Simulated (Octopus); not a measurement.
Octopus 16.4 input:

```
CalculationMode = gs
UnitsOutput = eV_Angstrom
PseudopotentialSet = hgh_lda
XCFunctional = lda_x + lda_c_pw
Radius = 4.5*angstrom
Spacing = 0.17*angstrom
SpinComponents = spin_polarized
ExtraStates = 0
MaximumIter = 120
%Species
 "P" | species_pseudo | set | pseudodojo_lda
 "H" | species_pseudo | set | standard
%
%Coordinates
 "P" | -0.4887*angstrom | 0.0000*angstrom | 0.0050*angstrom
 "H" | 0.4796*angstrom | 0.0000*angstrom | -0.9955*angstrom
 "H" | 0.4887*angstrom | 0.0000*angstrom | 0.9955*angstrom
%
%Occupations
 1 | 1 | 1 | 1
 1 | 1 | 1 | 0
%
```

Question: How many valence electrons does the run hold, and roughly how many grid points?

Answer: 7 electrons, about 110000 points.

Question: What occupied eigenvalues does it converge to?

Answer: spin up -15.99, -9.66, -7.65, -5.98 eV; spin down -15.35, -9.42, -7.25 eV.

Question: And the dipole moment?

Answer: 0.59 D.
